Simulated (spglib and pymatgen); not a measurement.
# YbSn3 in Pm-3m

Space group Pm-3m (No. 221); a = 4.7310 Å, b = 4.7310 Å, c = 4.7310 Å, α = 90.00°, β = 90.00°, γ = 90.00°

| atom | site | symmetry | x | y | z |
|---|---|---|---|---|---|
| Yb | 1a | m-3m | 0.0000 | 0.0000 | 0.0000 |
| Sn | 3c | 4/mm.m | 0.0000 | 0.5000 | 0.5000 |

Task: How many optical modes are there at Γ, of which symmetry, and which show in IR and Raman spectra?

Result: Point group m-3m, 4 atoms in the primitive cell, 12 modes. Γ = 3T1u + T2u. Acoustic: T1u. IR active: 2T1u. Raman active: none. Silent: T2u. (Labels as in phonopy's character tables, standard setting.)

The structure is the DFT-relaxed one (GGA, GGA+U or r2SCAN) of Materials Project entry mp-2751. (spglib and pymatgen; tolerance 0.01 Å.)
